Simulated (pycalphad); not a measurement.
Source of the numbers: pycalphad with the COST 507 light-alloy database (1999); pressure 1 atm. The database dates from 1999; later assessments differ in places, in temperatures and in the compounds included.

Molar enthalpy of Mg-68.25Li (at.%) in equilibrium (SER reference):

| T (°C) | H (kJ/mol) | phases |
|---|---|---|
| 877 | 26.40 | liquid |
| 837 | 25.18 | liquid |
| 797 | 23.95 | liquid |
| 757 | 22.73 | liquid |
| 717 | 21.51 | liquid |
| 677 | 20.29 | liquid |
| 637 | 19.07 | liquid |
| 597 | 17.85 | liquid |
| 557 | 16.65 | liquid |
| 517 | 15.46 | liquid |
| 477 | 14.27 | liquid |
| 457 | 13.68 | liquid |
| 437 | 13.09 | liquid |
| 397 | 10.87 | liquid + bcc |
| 357 | 7.96 | bcc + liquid |
| 317 | 5.47 | bcc |
| 297 | 4.89 | bcc |
| 277 | 4.31 | bcc |
| 237 | 3.14 | bcc |
| 197 | 1.98 | bcc |
| 157 | 0.83 | bcc |
| 117 | -0.26 | bcc |
| 77 | -1.32 | bcc |

Cooling from 437 °C to 317 °C, across the freezing range, releases 7.6 kJ/mol, or 612 J/g. The slope is 29 J/(mol K) in the liquid and 29 J/(mol K) just below the solidus, where it includes any heat of precipitation. Liquidus 419 °C, solidus 327 °C. Changes were sought between steps of 20 K, so a narrower field can be missed.
